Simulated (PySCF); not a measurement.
Precursor series Zr OCH3-SH. All species are isolated molecules in the gas phase. One relaxed conformer stands for each flexible species; it need not be the lowest.

Level of theory: PySCF 2.14.0 with B3LYP-D3(BJ)/def2-TZVP // PBE-D3(BJ)/def2-SVP. B3LYP has the VWN-RPA correlation part, as in Gaussian. 

```csv
species,charge on the central atom (Mulliken) (e),mean distance from the central atom to its bonded neighbours (Å),HOMO (eV),LUMO (eV)
0 of 4 OCH3 replaced by SH,1.74,1.945,___,-0.12
1 of 4 OCH3 replaced by SH ([Zr(OCH3)3(SH)]),1.59,2.073,-6.59,-0.67
3 of 4 OCH3 replaced by SH ([Zr(OCH3)(SH)3]),___,2.319,___,-2.03
```

Fill in the missing entries.


- 0 of 4 OCH3 replaced by SH, HOMO (eV): -7.29
- 3 of 4 OCH3 replaced by SH ([Zr(OCH3)(SH)3]), charge on the central atom (Mulliken) (e): 1.23
- 3 of 4 OCH3 replaced by SH ([Zr(OCH3)(SH)3]), HOMO (eV): -7.20
